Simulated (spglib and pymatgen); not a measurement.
**Eu$_{3}$BWO$_{9}$: one structure**

Space group P6₃ (No. 173); a = b = 8.823 Å, c = 5.537 Å, α = β = 90.00°, γ = 120.00°

| atom | site | symmetry | x | y | z |
|---|---|---|---|---|---|
| Eu | 6c | 1 | 0.3564 | 0.2807 | 0.2081 |
| B | 2a | 3.. | 0.0000 | 0.0000 | 0.3779 |
| W | 2b | 3.. | 0.3333 | 0.6667 | 0.2485 |
| O | 6c | 1 | 0.2617 | 0.4668 | 0.0407 |
| O | 6c | 1 | 0.1351 | 0.6119 | 0.4676 |
| O | 6c | 1 | 0.0559 | 0.1765 | 0.3712 |

Primitive lattice vectors (Å):
```
 8.8234   0.0000   0.0000
-4.4117   7.6413   0.0000
 0.0000   0.0000   5.5368
```

Problem. Give the reciprocal lattice vectors (with 2π) and the volume of the Brillouin zone.

Solution. rows in 1/Å:
```
0.7121  0.4111  0.0000
0.0000  0.8223  0.0000
0.0000  0.0000  1.1348
```

Zone volume 0.6645 Å⁻³.

Problem. How many irreducible k-points remain of a Γ-centred 4×4×4 mesh, with time reversal?

Solution. 12 of 64.

Structure: Materials Project mp-556626, relaxed with DFT. Analysis: spglib and pymatgen, 0.01 Å.
